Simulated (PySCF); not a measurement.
Gas-phase reaction: 2 CH2FCF3 → C2F6 + 2 H + CH2CF2

Method: PySCF energies plus ideal-gas RRHO corrections (1 bar). † marks an energy on the PBE0/def2-TZVP geometry and frequencies; other levels use their own. MP2 freezes the core. 6-31G* has spherical d functions here. Open shells (unrestricted): H (multiplicity 2); the rest are closed-shell singlets. MP2 isn't extrapolated to the basis-set limit.

MP2/def2-TZVPP† gives ΔH°(298 K) = 535 kJ.

Question: What do PBE0/def2-TZVP, LDA/def2-TZVP†, HF/6-31G* give?

Answer: PBE0/def2-TZVP: 540 kJ; LDA/def2-TZVP†: 577 kJ; HF/6-31G*: 453 kJ. For scale, ΔH°(298 K) is 535 kJ at this level, 551 kJ at ωB97M-V/def2-TZVP†, and runs from 453 to 673 kJ over the 19 levels computed.
